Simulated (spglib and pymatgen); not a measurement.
The cell below is in an arbitrary setting: basis, origin, orientation and order of atoms are not standard.

```
Hf3Co2Si3
1.0
   -1.91750     4.95385    12.75175
    0.00000    -9.90770     0.00000
    1.91750     4.95385     0.00000
Co Hf Si
4 6 6
Direct
  0.46948   0.72708   0.59933
  0.63472   0.32822   0.76457
  0.96948   0.66298   0.09933
  0.13472   0.39232   0.26457
  0.30210   0.14256   0.43195
  0.16950   0.72016   0.29935
  0.43470   0.98536   0.56455
  0.66950   0.06994   0.79935
  0.93470   0.33514   0.06455
  0.80210   0.91274   0.93195
  0.01120   0.09780   0.14105
  0.09300   0.95750   0.22285
  0.80210   0.61287   0.93195
  0.51120   0.37570   0.64105
  0.30210   0.44243   0.43195
  0.59300   0.67960   0.72285
```

Problem. What is the symmetry of this crystal? Give space group, standard cell and sites.

Solution. Orthorhombic, point group mmm, Pearson symbol oS32; the primitive cell holds 16 atoms. Sites, in one of the equivalent choices of origin:

Space group Cmcm (No. 63); a = 3.8350 Å, b = 9.9077 Å, c = 12.7517 Å, α = β = γ = 90.00°

| atom | site | symmetry | x | y | z |
|---|---|---|---|---|---|
| Hf | 8f | m.. | 0.0000 | 0.0751 | 0.1174 |
| Hf | 4c | m2m | 0.0000 | 0.3649 | 0.2500 |
| Co | 8f | m.. | 0.0000 | 0.2180 | 0.5826 |
| Si | 8f | m.. | 0.0000 | 0.3890 | 0.0409 |
| Si | 4c | m2m | 0.0000 | 0.6648 | 0.2500 |

The structure is the DFT-relaxed one (GGA, GGA+U or r2SCAN) of Materials Project entry mp-1188987. Analysis: spglib and pymatgen, 0.01 Å.
